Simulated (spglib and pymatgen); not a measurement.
TcI4: monoclinic, a = 16.8651 Å, b = 7.0041 Å, c = 14.2535 Å, α = 90.00°, β = 90.31°, γ = 90.00°.

Question: Give the spacings of the planes (1 1 -1) and (1 -1 0) and the angle between them.

Answer: d(1 1 -1) = 5.895 Å, d(1 -1 0) = 6.468 Å, angle between normals 130.1°; both lie in the zone [-1 -1 -2].

Question: Compute d for (1 -1 2) and (322) and their interplanar angle.

Answer: d(1 -1 2) = 4.785 Å, d(322) = 2.741 Å, angle between normals 97.8°; both lie in the zone [-6 4 5].

Question: Compute d for (113) and (3 -1 -2) and their interplanar angle.

Answer: d(113) = 3.825 Å, d(3 -1 -2) = 3.741 Å, angle between normals 124.1°; both lie in the zone [1 11 -4].

Structure: Materials Project mp-1203591, relaxed with DFT. Worked out with spglib and pymatgen to 0.01 Å.
